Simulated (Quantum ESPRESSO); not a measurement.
# SiC(10-10), H on both faces: a series in the number of layers, part 4 of 11

What law, if any, do the results for SiC(10-10), H on both faces follow against the number of layers?

Quantum ESPRESSO 7.5; plane-wave DFT, PBE, GBRV ultrasoft pseudopotentials.

So far. Step 2 (Variable-cell relaxation of the reference):  The last row is no step: it is a fresh SCF in the final cell with a new plane-wave basis, -0 meV from the row before. Step 4 (Relaxation with pw.x, 2 layers): The relaxation lowers the energy by 4 meV an atom.

### 5. Ground state, 2 layers

A run with the dipole correction and no field is the reference.

m0.f0.in reads:

```
&control
  prefix = 'm0.f0'
  outdir = './out'
  pseudo_dir = './pseudo'
  calculation = 'scf'
  tprnfor = .true.
  tefield = .true.
  dipfield = .true.
/
&system
  ibrav = 0
  nat = 12
  ntyp = 3
  ecutwfc = 40
  ecutrho = 200
  occupations = 'smearing'
  smearing = 'fd'
  degauss = 0.002
  edir = 3
  emaxpos = 0.97
  eopreg = 0.04
  eamp = 0.0
  nbnd = 22
/
&electrons
  conv_thr = 1e-09
  mixing_beta = 0.4
  electron_maxstep = 120
  mixing_mode = 'plain'
/
ATOMIC_SPECIES
  H   1.0080  h_pbe_v1.4.uspp.F.UPF
  Si  28.0850  si_pbe_v1.uspp.F.UPF
  C   12.0110  c_pbe_v1.2.uspp.F.UPF
CELL_PARAMETERS angstrom
  3.09138715100000 0.00000000000000 0.00000000000000
  0.00000000000000 5.07286053700000 0.00000000000000
  0.00000000000000 0.00000000000000 22.34554347828724
ATOMIC_POSITIONS crystal
  H   0.500000000000 0.411977996600 0.357094811700
  H   0.500000000000 0.943008944000 0.374886000700
  Si  0.500000000000 0.500759623400 0.421271191100
  C   0.500000000000 0.872738144600 0.421759761600
  Si  0.000000000000 -0.000154633500 0.459970253400
  C   0.000000000000 0.373561331300 0.460134266700
  Si  0.000000000000 0.499845366500 0.540029746600
  C   0.000000000000 0.873561331300 0.539865733300
  Si  0.500000000000 0.000759623400 0.578728808900
  C   0.500000000000 0.372738144600 0.578240238400
  H   0.500000000000 0.443008944000 0.625113999300
  H   0.500000000000 0.911977996600 0.642905188300
K_POINTS automatic
  8 4 1 0 0 0
```

Launch:

```sh
> OMP_NUM_THREADS=1 mpirun -n 4 pw.x -nk 2 -in m0.f0.in > m0.f0.out
```

Log:

```text
[banner, memory and clock lines left out]
Program PWSCF v.7.5 starts
[citation notice left out]

[...]
bravais-lattice index     =            0
     lattice parameter (alat)  =       5.8419  a.u.
     unit-cell volume          =    2364.7969 (a.u.)^3
     number of atoms/cell      =           12
     number of atomic types    =            3
     number of electrons       =        36.00
     number of Kohn-Sham states=           22
     kinetic-energy cutoff     =      40.0000  Ry
     charge density cutoff     =     200.0000  Ry
     scf convergence threshold =      1.0E-09
     mixing beta               =       0.4000
     number of iterations used =            8  plain     mixing
     Exchange-correlation= SLA  PW   PBE  PBE
                           (   1   4   3   4   0   0   0)

[...]
PseudoPot. # 1 for H  read from file:
     ./pseudo/h_pbe_v1.4.uspp.F.UPF
     Pseudo is Ultrasoft, Zval =  1.0
     Generated by new atomic code, or converted to UPF format
     Using radial grid of  615 points,  2 beta functions with:
                l(1) =   0
                l(2) =   0
     Q(r) pseudized with  8 coefficients,  rinner =    0.700

     PseudoPot. # 2 for Si read from file:
     ./pseudo/si_pbe_v1.uspp.F.UPF
     Pseudo is Ultrasoft + core correction, Zval =  4.0
     Generated by new atomic code, or converted to UPF format
     Using radial grid of  899 points,  6 beta functions with:
                l(1) =   0
                l(2) =   0
                l(3) =   1
                l(4) =   1
                l(5) =   2
                l(6) =   2
     Q(r) pseudized with  8 coefficients,  rinner =    0.900   0.900   0.900
                                                       0.900   0.900

     PseudoPot. # 3 for C  read from file:
     ./pseudo/c_pbe_v1.2.uspp.F.UPF
     Pseudo is Ultrasoft + core correction, Zval =  4.0
     Generated by new atomic code, or converted to UPF format
     Using radial grid of  721 points,  4 beta functions with:
                l(1) =   0
                l(2) =   0
                l(3) =   1
                l(4) =   1
     Q(r) pseudized with  8 coefficients,  rinner =    1.100   1.100   1.100

     atomic species   valence    mass     pseudopotential
     H                 1.00     1.00800     H ( 1.00)
     Si                4.00    28.08500     Si( 1.00)
     C                 4.00    12.01100     C ( 1.00)

     No symmetry found

[...]
number of k points=    18  Fermi-Dirac smearing, width (Ry)=  0.0020
[...]
Dense  grid:   112871 G-vectors     FFT dimensions: (  27,  45, 192)

     Smooth grid:    80859 G-vectors     FFT dimensions: (  24,  40, 180)

     Initial potential from superposition of free atoms

     starting charge      35.9971, renormalised to      36.0000

     negative rho (up, down):  1.145E-03 0.000E+00

     Adding external electric field

     Computed dipole along edir(3) :
        Dipole                0.0000 Ry au,          0.0000 Debye
        Dipole field          0.0000 Ry au,

        Potential amp.       -0.0000 Ry
        Total length         40.5379 bohr

     Starting wfcs are   36 randomized atomic wfcs

     per-process dynamical memory:    60.6 Mb

     Self-consistent Calculation

     iteration #  1     ecut=    40.00 Ry     beta= 0.40
     Davidson diagonalization with overlap
     ethr =  1.00E-02,  avg # of iterations =  2.9

     negative rho (up, down):  9.996E-04 0.000E+00

     Adding external electric field

     Computed dipole along edir(3) :
        Dipole                0.0002 Ry au,          0.0004 Debye
        Dipole field          0.0000 Ry au,

        Potential amp.       -0.0001 Ry
        Total length         40.5379 bohr

     total energy              =     -88.82838230 Ry
     estimated scf accuracy    <       2.07202658 Ry

     iteration #  2     ecut=    40.00 Ry     beta= 0.40
[...]
negative rho (up, down):  1.112E-03 0.000E+00

[...]
Dipole               -0.0005 Ry au,         -0.0013 Debye
[...]
total energy              =     -89.12953898 Ry
     estimated scf accuracy    <       0.13086170 Ry

     iteration #  3     ecut=    40.00 Ry     beta= 0.40
[...]
negative rho (up, down):  1.243E-03 0.000E+00

[...]
Dipole                0.0012 Ry au,          0.0031 Debye
[...]
total energy              =     -89.13680402 Ry
     estimated scf accuracy    <       0.03297872 Ry

     iteration #  4     ecut=    40.00 Ry     beta= 0.40
[...]
negative rho (up, down):  1.339E-03 0.000E+00

[...]
Dipole               -0.0011 Ry au,         -0.0027 Debye
[...]
total energy              =     -89.13842084 Ry
     estimated scf accuracy    <       0.00409836 Ry

     iteration #  5     ecut=    40.00 Ry     beta= 0.40
[...]
negative rho (up, down):  1.370E-03 0.000E+00

[...]
Dipole                0.0026 Ry au,          0.0066 Debye
[...]
total energy              =     -89.13889123 Ry
     estimated scf accuracy    <       0.00041133 Ry

     iteration #  6     ecut=    40.00 Ry     beta= 0.40
[...]
negative rho (up, down):  1.389E-03 0.000E+00

[...]
Dipole               -0.0017 Ry au,         -0.0042 Debye
[...]
total energy              =     -89.13904669 Ry
     estimated scf accuracy    <       0.00018439 Ry

[...]
iteration # 10     ecut=    40.00 Ry     beta= 0.40
[...]
negative rho (up, down):  1.414E-03 0.000E+00

[...]
Dipole               -0.0000 Ry au,         -0.0000 Debye
[...]
total energy              =     -89.13907895 Ry
     estimated scf accuracy    <       0.00000025 Ry

     iteration # 11     ecut=    40.00 Ry     beta= 0.40
[...]
negative rho (up, down):  1.415E-03 0.000E+00

[...]
Dipole                0.0000 Ry au,          0.0000 Debye
[...]
total energy              =     -89.13907902 Ry
     estimated scf accuracy    <          4.5E-09 Ry

     iteration # 12     ecut=    40.00 Ry     beta= 0.40
[...]
negative rho (up, down):  1.416E-03 0.000E+00

[...]
Dipole               -0.0000 Ry au,         -0.0000 Debye
[...]
total energy              =     -89.13907902 Ry
     estimated scf accuracy    <          1.5E-09 Ry

     iteration # 13     ecut=    40.00 Ry     beta= 0.40
[...]
negative rho (up, down):  1.417E-03 0.000E+00

[...]
Dipole                0.0000 Ry au,          0.0000 Debye
[...]
End of self-consistent calculation

          k = 0.0000 0.0000 0.0000 ( 10081 PWs)   bands (ev):

   -16.1727 -14.6797 -12.8354 -12.2495  -9.3715  -9.2365  -7.4660  -7.4548
    -6.7040  -5.0535  -4.1243  -3.9760  -3.4127  -3.0676  -2.1924  -2.1287
    -1.8553  -1.4336   2.0625   2.5387   2.8456   3.2139

          k = 0.0000 0.1523 0.0000 ( 10087 PWs)   bands (ev):

   -15.8815 -14.4441 -13.7093 -12.7212  -9.3877  -8.3063  -7.7953  -6.5065
    -6.4097  -5.3099  -3.9022  -3.8367  -3.1889  -2.8773  -2.6496  -2.5203
    -2.3955  -1.7340   2.2514   2.3359   2.9488   3.1109

[...]
the Fermi energy is    -0.6894 ev

!    total energy              =     -89.13907902 Ry
     estimated scf accuracy    <          2.6E-10 Ry
     smearing contrib. (-TS)   =      -0.00000000 Ry
     internal energy E=F+TS    =     -89.13907902 Ry

     The total energy is F=E-TS. E is the sum of the following terms:
     one-electron contribution =   -1089.21968216 Ry
     hartree contribution      =     553.18759554 Ry
     xc contribution           =     -35.15626934 Ry
     ewald contribution        =     482.04927693 Ry
     electric field correction =       0.00000000 Ry

     convergence has been achieved in  13 iterations

     negative rho (up, down):  1.417E-03 0.000E+00

     Forces acting on atoms (cartesian axes, Ry/au):

     atom    1 type  1   force =     0.00000001   -0.00004667    0.00011178
     atom    2 type  1   force =     0.00000000    0.00022545    0.00013869
     atom    3 type  2   force =     0.00000000   -0.00059989   -0.00019871
     atom    4 type  3   force =     0.00000000   -0.00041795    0.00004026
     atom    5 type  2   force =    -0.00000000    0.00045075    0.00030289
     atom    6 type  3   force =    -0.00000001    0.00038861   -0.00034861
     atom    7 type  2   force =    -0.00000000    0.00043769   -0.00030168
     atom    8 type  3   force =    -0.00000002    0.00036713    0.00034792
     atom    9 type  2   force =     0.00000000   -0.00058945    0.00020040
     atom   10 type  3   force =    -0.00000000   -0.00039597   -0.00004044
     atom   11 type  1   force =     0.00000000    0.00022734   -0.00013941
     atom   12 type  1   force =     0.00000000   -0.00004705   -0.00011309

     Total force =     0.001549     Total SCF correction =     0.000012

[...]
```

The job ended after 32 s (4 MPI ranks of Arm Neoverse V1, shared host; peak memory 0.46 GiB).

Read from the output:

| Item | Value |
| --- | --- |
| Fermi energy | -0.6894 eV |
| dipole along the normal | 0 e·Å |
| valence top, on the run's zero | -1.434 eV |
| conduction bottom, on the run's zero | 2.062 eV |
| gap by band count | 3.496 eV |

### 6. Potential by pp.x, 2 layers

plot_num = 11 writes the bare and Hartree potential, from which vacuum levels or, in a crystal, the mean potential are read.

m0.f0.pot.in reads:

```
&inputpp
  prefix = 'm0.f0'
  outdir = './out'
  filplot = 'm0.f0.pot.dat'
  plot_num = 11
/
```

Launch:

```sh
> OMP_NUM_THREADS=1 mpirun -n 4 pp.x -in m0.f0.pot.in > m0.f0.pot.out
```

Log:

```text
[banner, memory and clock lines left out]
Program POST-PROC v.7.5 starts

          URL

     ./out/m0.f0.save/

     IMPORTANT: XC functional enforced from input :
     Exchange-correlation= PBE
                           (   1   4   3   4   0   0   0)
     Any further DFT definition will be discarded
     Please, verify this is what you really want

     negative rho (up, down):  1.417E-03 0.000E+00

     Adding external electric field

     Computed dipole along edir(3) :
        Dipole                0.0000 Ry au,          0.0000 Debye
        Dipole field          0.0000 Ry au,

        Potential amp.       -0.0000 Ry
        Total length         40.5379 bohr

     Calling punch_plot, plot_num =  11

     Adding external electric field

     Computed dipole along edir(3) :
        Dipole                0.0000 Ry au,          0.0000 Debye
        Dipole field          0.0000 Ry au,

        Potential amp.       -0.0000 Ry
        Total length         40.5379 bohr

     Writing data to file  m0.f0.pot.dat
     Message from routine chdens:
     namelist plot not found or invalid, exiting
```

It took 1 s on 4 MPI ranks; peak memory 0.12 GiB.

Numbers from this step:

- slope of the potential above: 3.08e-6 eV/Å
- upper vacuum line continued to the top atoms, over the valence top: 5.083 eV
- slope of the potential below: -2.99e-6 eV/Å
- lower vacuum line continued to the bottom atoms, over the valence top: 5.083 eV
- vacuum level at the upper face over the valence top of the mesh: 5.083 eV
- vacuum level at the lower face over the valence top of the mesh: 5.083 eV

Electrostatic potential energy of an electron, with the sawtooth; zero at the highest filled level of the SCF mesh. The potential energy, planar mean by z:

```
z (Å)  potential energy, planar mean (eV)
    0                                5.08
    1                                5.08
    2                                5.08
    3                                5.08
    4                                5.08
    5                                5.08
    6                                5.08
    7                                4.93
    8                                2.62
    9                               -4.92
   10                               -11.8
   11                              -0.962
   12                               -10.9
   13                               -10.6
   14                                1.69
   15                                4.64
   16                                5.06
   17                                5.08
   18                                5.08
   19                                5.08
   20                                5.08
   21                                5.08
   22                                5.08
```

[end of part 4 of 11]

[Logs are printed without paths, hosts, clocks, repeated set-up lines and the standing remarks that a program may print on its own settings, such as how far it seeks lower states.]

[Hosts, paths, dates, database ids (printed as entryN), source tags and the programs' standing remarks are cut or masked in the printed files.]

[Maps of the electrostatic potential energy from the unnamed code leave out the sawtooth potential of an applied field or a dipole correction, so their vacuum need not be flat; planar profiles and work functions include it.]
